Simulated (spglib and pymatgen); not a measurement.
Space group P4/mmm (No. 123); a = b = 3.9447 Å, c = 9.3725 Å, α = β = γ = 90.00°

```
atom  site  symmetry       x       y       z
----  ----  --------  ------  ------  ------
Gd      1a     4/mmm  0.0000  0.0000  0.0000
Bi      2h       4mm  0.5000  0.5000  0.2699
Br      1b     4/mmm  0.0000  0.0000  0.5000
O       4i      2mm.  0.0000  0.5000  0.1516
```

All Bi atoms are moved by 0.15 Å along [111], the rest is kept.

### Question
Give the symmetry of the changed crystal and its independent sites.

### Answer
Monoclinic, point group m (order 2, from 16), Pearson symbol mS16. Sites in one of the equivalent settings:

Space group Cm (No. 8); a = b = 5.579 Å, c = 9.372 Å, α = β = γ = 90.00°

| atom | site | symmetry | x | y | z |
|---|---|---|---|---|---|
| Gd | 2a | m | 0.0000 | 0.0000 | 0.0000 |
| Bi | 2a | m | 0.0138 | 0.5000 | 0.2836 |
| Bi | 2a | m | 0.0138 | 0.5000 | 0.7439 |
| Br | 2a | m | 0.5000 | 0.5000 | 0.5000 |
| O | 4b | 1 | 0.2500 | 0.2500 | 0.1516 |
| O | 4b | 1 | 0.2500 | 0.2500 | 0.8484 |

Coordinates from mp-562809 of the Materials Project (computed, not measured). By spglib and pymatgen, symprec 0.01 Å.
